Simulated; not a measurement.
# Transmission past a defect: armchair graphene nanoribbon (N = 4, H edges), N in place of one edge or surface C, part 2 of 4

What does the defect do to the conductance?

DFT PBE, plane waves, PAW; relaxation of a wire's period (the session's first sound run).

So far. Step 2 (Relaxing the period): The cell's length comes to 4.324 Å with spin left out.

**3. The perfect wire**

This step: DFT PBE, plane waves, PAW; channels and complex bands of a perfect wire.

At the relaxed period the Bloch states of the perfect wire are found at each energy: those that move forward count the open channels, and those that decay describe how a disturbance dies away inside the wire itself. An energy step of 0.035 eV is under the 0.039 eV that the program asks for its thermal average at 300 K.

input.yaml

```yaml
crystal:
  lattice:
    - [12.543, 0.0, 0.0]
    - [0.0, 7.0, 0.0]
    - [0.0, 0.0, 4.3239215132]
  atoms:
    - { symbol: C, position: [0.354757897, 0.5, 0.00825747] }
    - { symbol: C, position: [0.548978847, 0.5, 0.9993251] }
    - { symbol: C, position: [0.354757897, 0.5, 0.325075864] }
    - { symbol: C, position: [0.548978847, 0.5, 0.334008233] }
    - { symbol: H, position: [0.721727168, 0.5, 0.389700617] }
    - { symbol: H, position: [0.278237959, 0.5, 0.443632716] }
    - { symbol: C, position: [0.45098628, 0.5, 0.4993251] }
    - { symbol: C, position: [0.64520723, 0.5, 0.50825747] }
    - { symbol: C, position: [0.45098628, 0.5, 0.834008233] }
    - { symbol: C, position: [0.64520723, 0.5, 0.825075864] }
    - { symbol: H, position: [0.278237959, 0.5, 0.889700617] }
    - { symbol: H, position: [0.721727168, 0.5, 0.943632716] }
kpoints:
  mp_grid: { grid: [1, 1, 19] }
scf:
  occupations: { method: fermi_dirac, width: 0.05 }
hamiltonian:
  xc: pbe
output:
  transmission:
    e_range: [-1.26, 1.26]
    de: 0.035
    kmesh: [1, 1]
    reduced_basis: true
    leads: [[0, 0]]
basis:
  ecutwfc: "350 eV"
```

Run with:

```bash
dft run input.yaml --threads 4 --pin off --max-ram 16384MiB --backend cpu --events-out ev --progress --plain --runs-dir out
```

Numbers of over 12 decimals in the logs are rounded to 6 here.

The program printed:

```text
Warning: basis.ecutwfc = 350 eV is below the records' recommended 420 eV, and the density's cutoff is lower with it unless basis.ecutrho_ratio is high enough to keep the records' density cutoff: compare with a run at a higher cutoff
[...]
Crystal: 12 atoms, lattice volume = 379.645 Å³
Basis set: ecut = 350 eV, 5675 PW (Γ)
Bands: 30, of which v1, the nominal top of the filled ones, is band 18 counted from 1 (17 counted from 0)
Symmetry: 8 space group operations
[...]
k-points: 10 of 19
[...]
SCF iter   1: F=—  HF=-2070.557877 eV  |F-HF|=—  |Δ(HF+E_count)|=         —  Δρ=2.66e-3  dr2=4.82e-2  ethr=1.77e-3  ⟨swp⟩=6.4  Hψ=1622  notcnv=0  defer=15
[...]
SCF iter   6: F=-2070.552039 eV  HF=-2070.552039 eV  |F-HF|=2.98e-8  |Δ(HF+E_count)|=   1.67e-6  Δρ=3.79e-6  dr2=2.90e-8  ethr=2.78e-10  ⟨swp⟩=13.1  Hψ=1799  notcnv=0
SCF 1 converged in 6 iterations: F = -2070.552039 eV  dr2 = 2.90e-8
[...]
transmission: 5 of 30 steps passed
transmission: 10 of 30 steps passed
[...]
transmission: 30 of 30 steps passed
Second SCF, for the conductance: iteration 1, dr2 3.670e-8 eV
Second SCF, for the conductance: iteration 2, dr2 8.313e-9 eV
Second SCF, for the conductance: iteration 3, dr2 1.857e-9 eV
transmission: 5 of 30 steps passed
transmission: 10 of 30 steps passed
[...]
transmission: 30 of 30 steps passed
SCF converged after 6 iterations
Free energy (F): -2070.552039 eV
[...]
Internal energy: -2070.552039 eV  (E = F + TS)
E sigma→0 (E₀):  -2070.552039 eV
Fermi energy:    -1.615673 eV
[...]
--- Band table (eV; the first three rows and the last of 10) ---
  k-point 0: bands = [... 14 lower, -5.7487, -5.0857, -3.0171, -2.8584, -0.3959, -0.2834, 1.1247, 1.7331, ... 8 higher]
  k-point 1: bands = [... 14 lower, -5.7572, -5.1218, -3.1402, -2.8869, -0.2726, -0.2601, 1.1455, 1.7551, ... 8 higher]
  k-point 2: bands = [... 14 lower, -5.7963, -5.2277, -3.4512, -2.9705, -0.2382, 0.0871, 1.2080, 1.8206, ... 8 higher]
  k-point 9: bands = [... 14 lower, -6.7430, -6.4091, -4.7453, -4.5046, 0.9100, 1.1974, 2.8384, 3.1881, ... 8 higher]
--- Transmission ---
  basis      : 639 plane waves across, 5 finite elements along
  points     : 1, standing for a mesh of 1 x 1
  filling    : by a second SCF (3 iterations) under fermi_dirac of width 0.025852 eV on a mesh of 1 x 1 x 38, whose Fermi level is -1.617342 eV
  energies   : 73 from -1.260000 to 1.260000 eV about the Fermi level, 0.035000 eV apart; the leads are filled to 0.000000 eV, and channels, transmission and decay are at 0.000000 eV
  crystal 0  : C8H4, at the sites [0, 0], period 4.3239 Å: whole cells are its period
    offset         : up to 0.0000 Å between an atom of the period and one for which it stands
    filled         : 10.2 meV over the level at which it is neutral
    channels       : 0.000000e0 a spin
    conductance    : none, the energies end too early or step too widely for 300 K: set another output.transmission.e_range or a lower de, or, where they end at an eighth of basis.ecutwfc, a higher one
    slowest decay  : 0.1663 /Å at (0.0000, 0.0000)
```

Run time: 81 s. Hardware: 4 threads of Arm Neoverse V1, shared host; peak memory 0.8 GiB; 4.4 min of CPU time.

In the SCF lines HF is the Harris–Foulkes energy and dr2 the Hartree energy of the density residual, in eV; the loop may stop once dr2 is under the threshold and the program's other checks hold. Hψ counts applications of the Hamiltonian.

This step gave:

| Item | Value |
| --- | --- |
| channels at the energy nearest the Fermi level, one spin | 0 |
| slowest decay in the lead at the energy nearest the Fermi level | 0.1663 Å⁻¹ |
| band gap | 2.462 eV |

Table of open channels of the lead, one spin by energy, zero at the Fermi level:

| energy (eV) | open channels of the lead, one spin |
| --- | --- |
| -1.26 | 1 |
| -1.19 | 0 |
| -1.12 | 0 |
| -1.05 | 0 |
| -0.98 | 0 |
| -0.91 | 0 |
| -0.84 | 0 |
| -0.77 | 0 |
| -0.70 | 0 |
| -0.63 | 0 |
| -0.59 | 0 |
| -0.53 | 0 |
| -0.46 | 0 |
| -0.39 | 0 |
| -0.32 | 0 |
| -0.24 | 0 |
| -0.17 | 0 |
| -0.10 | 0 |
| -0.04 | 0 |
| 0.00 | 0 |
| 0.04 | 0 |
| 0.10 | 0 |
| 0.17 | 0 |
| 0.24 | 0 |
| 0.32 | 0 |
| 0.39 | 0 |
| 0.46 | 0 |
| 0.53 | 0 |
| 0.59 | 0 |
| 0.63 | 0 |
| 0.70 | 0 |
| 0.77 | 0 |
| 0.84 | 0 |
| 0.91 | 0 |
| 0.98 | 0 |
| 1.05 | 0 |
| 1.12 | 0 |
| 1.19 | 0 |
| 1.26 | 1 |

The slowest values at each energy, most degenerate partners merged, listed up to 1.5 1/Å. Im kz of the slowest decaying states against energy, zero at the Fermi level:

| energy (eV) | decay 1 (Å⁻¹) | decay 2 (Å⁻¹) | decay 3 (Å⁻¹) | decay 4 (Å⁻¹) |
| --- | --- | --- | --- | --- |
| -1.190 | 0.0947 | 0.107 | 0.478 | 0.492 |
| -1.015 | 0.122 | 0.214 | 0.488 | 0.497 |
| -0.805 | 0.143 | 0.294 | 0.497 | 0.503 |
| -0.595 | 0.156 | 0.358 | 0.505 | 0.508 |
| -0.385 | 0.164 | 0.421 | 0.511 | 0.513 |
| -0.210 | 0.167 | 0.515 | 0.516 | 0.516 |
| 0.000 | 0.166 | 0.504 | 0.518 | 0.520 |
| 0.210 | 0.162 | 0.489 | 0.520 | 0.523 |
| 0.385 | 0.154 | 0.473 | 0.521 | 0.525 |
| 0.595 | 0.140 | 0.449 | 0.522 | 0.525 |
| 0.805 | 0.120 | 0.417 | 0.522 | 0.525 |
| 1.015 | 0.0871 | 0.374 | 0.521 | 0.523 |
| 1.190 | 0.0309 | 0.320 | 0.520 | 0.520 |

By hand: a barrier of this wire, of length L, would pass T ∝ exp(−2κL) at this energy; with κ = 0.166 Å⁻¹ one decade takes ln 10 / (2κ) = 6.92 Å.

At the computed energy nearest the Fermi level there are 0 channels a spin; the gap is 2.46 eV.

[end of part 2 of 4]

[Logs are printed without paths, hosts, clocks, repeated set-up lines and the standing remarks that a program may print on its own settings, such as how far it seeks lower states.]

[Hosts, paths, dates, database ids (printed as entryN), source tags and the programs' standing remarks are cut or masked in the printed files.]
